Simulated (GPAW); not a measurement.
Identify the compound from its spectrum

Method: GPAW, revPBE, RPA, without spin-orbit coupling, line width 0.1 eV (Lorentzian); metals get a typed carrier damping. The response is along the first axis of the cell.

| E (eV) | Im ε |
| --- | --- |
| 0.00 | 0.00 |
| 0.25 | 0.01 |
| 0.50 | 0.01 |
| 0.75 | 0.02 |
| 1.00 | 0.03 |
| 1.25 | 0.04 |
| 1.50 | 0.05 |
| 1.75 | 0.07 |
| 2.00 | 0.11 |
| 2.25 | 0.23 |
| 2.50 | 0.77 |
| 2.75 | 1.12 |
| 3.00 | 1.37 |
| 3.25 | 1.40 |
| 3.50 | 1.60 |
| 3.75 | 1.72 |
| 4.00 | 2.30 |
| 4.25 | 2.67 |
| 4.50 | 2.59 |
| 4.75 | 3.24 |
| 5.00 | 3.64 |
| 5.25 | 4.34 |
| 5.50 | 4.65 |
| 5.75 | 5.24 |
| 6.00 | 5.58 |
| 6.25 | 5.93 |
| 6.50 | 5.47 |
| 6.75 | 6.51 |
| 7.00 | 6.10 |
| 7.25 | 5.00 |
| 7.50 | 4.83 |
| 7.75 | 4.76 |
| 8.00 | 3.49 |
| 8.25 | 2.79 |
| 8.50 | 2.37 |
| 8.75 | 2.01 |
| 9.00 | 1.82 |
| 9.25 | 1.61 |
| 9.50 | 1.31 |
| 9.75 | 1.32 |
| 10.00 | 1.18 |

Task: All candidates were run at this level. Which one is shown?
A. AgCl (Fm-3m)
B. BaS (Fm-3m)
C. KMgF3 (Pm-3m)
D. NaH (Fm-3m)

Result: B. BaS (Fm-3m): ε∞ = 4.36 along the first axis, strongest peak along the first axis at 6.86 eV. The others: AgCl (Fm-3m), ε∞ = 4.75 along the first axis, strongest peak along the first axis at 4.89 eV; KMgF3 (Pm-3m), ε∞ = 1.92 along the first axis, strongest peak along the first axis at 11.59 eV; NaH (Fm-3m), ε∞ = 2.70 along the first axis, strongest peak along the first axis at 5.72 eV.

Measured cost of this study's runs, whether or not they are used above (GPAW, revPBE), on shared hosts:

| run | formula | atoms | k-mesh | cutoff | local-field cutoff | hardware | wall time |
| --- | --- | --- | --- | --- | --- | --- | --- |
| SCF | BaS | 2 | 6×6×6 | 400 eV | – | 1 thread of Arm Neoverse V2 | 4.4 s |
| states at fixed density | BaS | 2 | 16×16×16 | 400 eV | – | 1 thread of Arm Neoverse V2 | 2.8 min |
| dielectric function | BaS | 2 | 16×16×16 | 400 eV | 50 eV | 1 thread of Arm Neoverse V2 | 20 s |
| states at fixed density | BaS | 2 | 8×8×8 | 400 eV | – | 1 thread of Arm Neoverse V2 | 36 s |
| SCF | AgCl | 2 | 7×7×7 | 500 eV | – | 1 thread of Arm Neoverse V2 | 4.7 s |
| states at fixed density | AgCl | 2 | 10×10×10 | 500 eV | – | 1 thread of Arm Neoverse V2 | 29 s |
| dielectric function | AgCl | 2 | 10×10×10 | 500 eV | 50 eV | 1 thread of Arm Neoverse V2 | 5.2 s |
| SCF | KMgF3 | 5 | 6×6×6 | 500 eV | – | 1 thread of Arm Neoverse V1 | 17 s |
| states at fixed density | KMgF3 | 5 | 8×8×8 | 500 eV | – | 1 thread of Arm Neoverse V1 | 67 s |
| dielectric function | KMgF3 | 5 | 8×8×8 | 500 eV | 50 eV | 1 thread of Arm Neoverse V1 | 13 s |
| SCF | NaH | 2 | 8×8×8 | 500 eV | – | 1 thread of Intel Xeon Platinum 8488C (Sapphire Rapids) | 5.6 s |
| states at fixed density | NaH | 2 | 12×12×12 | 500 eV | – | 1 thread of Intel Xeon Platinum 8488C (Sapphire Rapids) | 21 s |
| dielectric function | NaH | 2 | 12×12×12 | 500 eV | 30 eV | 1 thread of Intel Xeon Platinum 8488C (Sapphire Rapids) | 5 s |

Each time is that of one step. Some steps read the files of earlier runs, which need not all be listed here.
